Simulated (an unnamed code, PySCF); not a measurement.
Sb(F)(TeH)2 (FH2SbTe2), SMILES [F][Sb]([TeH])[TeH]. Atoms are numbered in the order given.

```xyz
6

Sb    -0.0002    -0.5860     1.1155
F      0.2145    -2.4108     0.4317
Te     1.9038     0.6848    -0.4923
H      3.1343    -0.1237     0.3050
Te    -2.0555     0.3233    -0.5499
H     -3.1162     0.2874     0.7447
```

Geometry: B3LYP-D3(BJ)/def2-SVP. The def2 effective core potentials stand for the cores of Sb, Te; spin–orbit coupling is left out.

Two levels are set side by side: PBE-D3(BJ)/def2-SVP (unnamed code) and B3LYP-D3(BJ)/def2-SVP (unnamed code). Each level has its own optimised geometry; the coordinates shown are those of the second. Frequencies come from the Hessian of PySCF at each geometry. Differences are taken from unrounded values.

```
quantity                            B3LYP-D3(BJ)
----------------------------------  ------------
mean bond length (Å)                       2.181
bond Sb1–F2 (Å)                            1.961
bond Sb1–Te3 (Å)                           2.797
bond Sb1–Te5 (Å)                           2.797
bond Te3–H4 (Å)                            1.674
bond Te5–H6 (Å)                            1.674
highest harmonic wavenumber (cm⁻¹)          2092
mean harmonic wavenumber (cm⁻¹)              569
zero-point energy (kcal/mol)                9.76
```

Q: What does PBE-D3(BJ) give, and how far is it from B3LYP-D3(BJ)? (An estimate is asked for; the answer gives what the named calculation found.)

A: 
```tsv
quantity	PBE-D3(BJ)	PBE-D3(BJ) minus B3LYP-D3(BJ)
mean bond length (Å)	2.188	0.007
bond Sb1–F2 (Å)	1.977	0.016
bond Sb1–Te3 (Å)	2.796	-0.002
bond Sb1–Te5 (Å)	2.797	-0.001
bond Te3–H4 (Å)	1.685	0.011
bond Te5–H6 (Å)	1.685	0.011
highest harmonic wavenumber (cm⁻¹)	2045	-47
mean harmonic wavenumber (cm⁻¹)	555	-14
zero-point energy (kcal/mol)	9.52	-0.25
```

GGA bonds tend to be longer and softer than those of functionals with exact exchange. Differences between two approximate levels are no errors against the true value.
